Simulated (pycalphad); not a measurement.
CALPHAD calculation (pycalphad, COST 507 light-alloy database (1999)), 1 atm. The database dates from 1999; later assessments differ in places, in temperatures and in the compounds included. Amounts are mole fractions of atoms. Diffusion is slow at the low end, where real alloys seldom reach equilibrium.

Give the equilibrium state of Ti-15.05W (wt.%) at 2010 K.

bcc, fraction 0.803, with 17.1 W wt.%; liquid, fraction 0.197, with 6.0 W wt.%.

Give the equilibrium state of Ti-15.05W (wt.%) at 970 K.

hcp, fraction 0.938, with 0.54 W wt.%; bcc, fraction 0.062, with 89.3 W wt.%.
